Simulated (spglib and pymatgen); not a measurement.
```
HfTlCuS3
1.0
    1.84976    -7.13368     0.00000
    1.84976     7.13368     0.00000
    0.00000     0.00000     9.73774
Hf Tl Cu S
2 2 2 6
Direct
  0.00000   0.00000   0.50000
  0.00000   0.00000   0.00000
  0.74384   0.25616   0.25000
  0.25616   0.74384   0.75000
  0.53862   0.46138   0.75000
  0.46138   0.53862   0.25000
  0.61992   0.38008   0.54862
  0.38008   0.61992   0.45138
  0.38008   0.61992   0.04862
  0.61992   0.38008   0.95138
  0.94059   0.05941   0.75000
  0.05941   0.94059   0.25000
```

Give the reciprocal lattice vectors (with 2π) and the volume of the Brillouin zone.

rows in 1/Å:
```
 1.6984  -0.4404   0.0000
 1.6984   0.4404   0.0000
 0.0000   0.0000   0.6452
```

Zone volume 0.9652 Å⁻³.

How many irreducible k-points remain of a Γ-centred 6×6×3 mesh, with time reversal?

26 of 108.

Structure: Materials Project mp-9396, relaxed with DFT. (spglib and pymatgen; tolerance 0.01 Å.)
